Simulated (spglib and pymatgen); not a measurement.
Ce$_{2}$Si$_{7}$: orthorhombic, a = 7.0550 Å, b = 9.9814 Å, c = 4.4427 Å, α = 90.00°, β = 90.00°, γ = 90.00°.

### Question
Give the spacings of the planes (-1 2 3) and (0 -1 2) and the angle between them.

### Answer
d(-1 2 3) = 1.392 Å, d(0 -1 2) = 2.168 Å, angle between normals 31.0°; both lie in the zone [721].

### Question
Compute d for (3 1 -2) and (3 3 -2) and their interplanar angle.

### Answer
d(3 1 -2) = 1.594 Å, d(3 3 -2) = 1.453 Å, angle between normals 16.7°; both lie in the zone [203].

### Question
Compute d for (2 0 -1) and (2 -2 3) and their interplanar angle.

### Answer
d(2 0 -1) = 2.763 Å, d(2 -2 3) = 1.317 Å, angle between normals 105.1°; both lie in the zone [-1 -4 -2].

The structure is the DFT-relaxed one (GGA, GGA+U or r2SCAN) of Materials Project entry mp-1079241. By spglib and pymatgen, symprec 0.01 Å.
